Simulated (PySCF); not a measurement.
A structure optimised at PBE0-D3(BJ)/def2-SVP, used in a PySCF frequency run:

```xyz
8

In     0.0254     0.0388     0.0000
F     -0.0275    -1.9292     0.0000
N     -0.1386     0.8269     1.8548
H      0.1831     0.2031     2.5915
H      0.2887     1.7390     1.9941
N     -0.1386     0.8269    -1.8548
H      0.2887     1.7390    -1.9941
H      0.1831     0.2031    -2.5915
```
Charge 0, spin multiplicity 1.

Problem. Write its SMILES, formula and point group.

Solution. [NH2][In]([NH2])[F], FH4InN2, Cs

Problem. What are its rotational constants (standard atomic weights)?

Solution. 5.2143, 4.2546, 2.3615 GHz
